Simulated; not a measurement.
A set of related cells and their band gap.

Cell A: a slab of composition Si2Cl2 built on Si (diamond, Fd-3m) (111), with 2 atoms on that crystal's sites, 4 atoms, hexagonal cell of 3.87 Å (13.0 Å²), symmetry P-3m1, 4.9 Å thick under 16 Å of vacuum, in-plane vectors held at the crystal's; planes from bottom to top: Cl | Si × 2 | Cl; foreign atoms: two times Cl bound to 1 Si at 2.08 Å; spin state with PBE: run without spin, k-point mesh 9×9×1.
```
ClSi
1.0
    3.86787     0.00000     0.00000
   -1.93393     3.34967     0.00000
    0.00000     0.00000    20.88730
Si Cl
2 2
Cartesian
  0.00000   2.23311  10.06879
  1.93393   1.11656  10.81852
  0.00000   2.23311   7.99191
  1.93393   1.11656  12.89540
```

Cell B: a slab of composition Si2H2O2 built on Si (diamond, Fd-3m) (111), with 2 atoms on that crystal's sites, 6 atoms, hexagonal cell of 3.87 Å (13.0 Å²), symmetry C2, 5.1 Å thick under 16 Å of vacuum, in-plane vectors held at the crystal's; planes from bottom to top: H | O | Si × 2 | O | H; foreign atoms: two times OH bound through O to 1 Si at 1.69 Å; spin state with PBE: run without spin, k-point mesh 9×9×1.
```
CELL_PARAMETERS angstrom
      3.86787     0.00000     0.00000
     -1.93393     3.34967     0.00000
      0.00000     0.00000    20.70740
ATOMIC_POSITIONS crystal
  Si 0.35754 0.66622 0.48132
  Si 0.69132 0.33378 0.51868
  O  0.32741 0.64252 0.39977
  O  0.68489 0.35748 0.60023
  H  0.58294 0.76193 0.37767
  H  0.82101 0.23807 0.62233
```

Plane-wave PAW calculations with the program, its default PAW set, cutoff 420 eV, 500 eV for r2SCAN. The structures are at rest with PBE, within the held lattices; other levels are single points on them. HSE06 runs on coarser k-point meshes, which give the PBE gaps of the finer ones within 0.03 eV. Neutral cells; Fermi-Dirac smearing of at most 0.05 eV in the solids, energies taken to zero width. The lattices are those relaxed with PBE or held as stated, so at other levels the solids can be strained, which adds to the spread. The structures are the rest points that the relaxations reached, not proven lowest. Values are for these cell sizes. A dispersion term ran beside these levels; it doesn't touch the electrons. Gaps are highest filled to lowest empty Kohn-Sham level on the run's k-point mesh, states of defects and surfaces included; edges off the mesh make the true gap smaller, and under 0.08 eV counts as none.

**Question.** Give the band gap (eV) at the level r2SCAN, cell by cell.

**Answer.** 
```json
[
 {"cell": "A", "r2SCAN": "1.51"},
 {"cell": "B", "r2SCAN": "0.50"}
]
```

With r2SCAN the value of A exceeds that of B by 1.01 eV.

**Question.** Does the picture change with the functional?

**Answer.** 
```tsv
cell	PBE	HSE06
A	1.26	2.12
B	0.29	1.15
```

With PBE the value of A exceeds that of B by 0.97 eV. With HSE06 the value of A exceeds that of B by 0.97 eV.
